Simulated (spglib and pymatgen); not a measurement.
## SmDyFe4: one structure

SmDyFe4: cubic, a = 7.3616 Å, b = 7.3616 Å, c = 7.3616 Å, α = 90.00°, β = 90.00°, γ = 90.00°.

Q: Give the spacings of the planes (-1 3 -1) and (3 -1 -2) and the angle between them.

A: d(-1 3 -1) = 2.220 Å, d(3 -1 -2) = 1.967 Å, angle between normals 108.8°; both lie in the zone [-7 -5 -8].

Q: Compute d for (-1 -2 3) and (323) and their interplanar angle.

A: d(-1 -2 3) = 1.967 Å, d(323) = 1.569 Å, angle between normals 83.5°; both lie in the zone [-3 3 1].

Q: Give the spacings of the planes (332) and (131) and the angle between them.

A: d(332) = 1.569 Å, d(131) = 2.220 Å, angle between normals 25.8°; both lie in the zone [-3 -1 6].

The structure is the DFT-relaxed one (GGA, GGA+U or r2SCAN) of Materials Project entry mp-1219091. (spglib and pymatgen; tolerance 0.01 Å.)
